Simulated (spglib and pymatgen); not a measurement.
This cell was written in a non-standard basis with a shifted origin.

```yaml
crystal:
  lattice:
    - [0.00000, 4.17707, 0.00000]
    - [0.00000, -4.17707, 10.85754]
    - [4.17707, -4.17707, 0.00000]
  atoms:
    - { symbol: As, position: [0.42952, 0.83093, 0.29020] }
    - { symbol: As, position: [0.92952, 0.33093, 0.79020] }
    - { symbol: As, position: [0.20554, 0.60695, 0.79020] }
    - { symbol: As, position: [0.70554, 0.10695, 0.29020] }
    - { symbol: Eu, position: [0.06753, 0.46894, 0.29020] }
    - { symbol: Eu, position: [0.56753, 0.96894, 0.79020] }
    - { symbol: Ru, position: [0.31753, 0.21894, 0.29020] }
    - { symbol: Ru, position: [0.31753, 0.21894, 0.79020] }
    - { symbol: Ru, position: [0.81753, 0.71894, 0.79020] }
    - { symbol: Ru, position: [0.81753, 0.71894, 0.29020] }
```

Q: Determine the space group and list the independent atoms.

A: Tetragonal, point group 4/mmm, Pearson symbol tI10; the primitive cell holds 5 atoms. Sites, in one of the equivalent choices of origin:

Space group I4/mmm (No. 139); a = b = 4.1771 Å, c = 10.8575 Å, α = β = γ = 90.00°

```csv
atom,site,symmetry,x,y,z
Eu,2a,4/mmm,0.0000,0.0000,0.0000
As,4e,4mm,0.0000,0.0000,0.3620
Ru,4d,-4m2,0.0000,0.5000,0.2500
```

The structure is the DFT-relaxed one (GGA, GGA+U or r2SCAN) of Materials Project entry mp-4050. (spglib and pymatgen; tolerance 0.01 Å.)
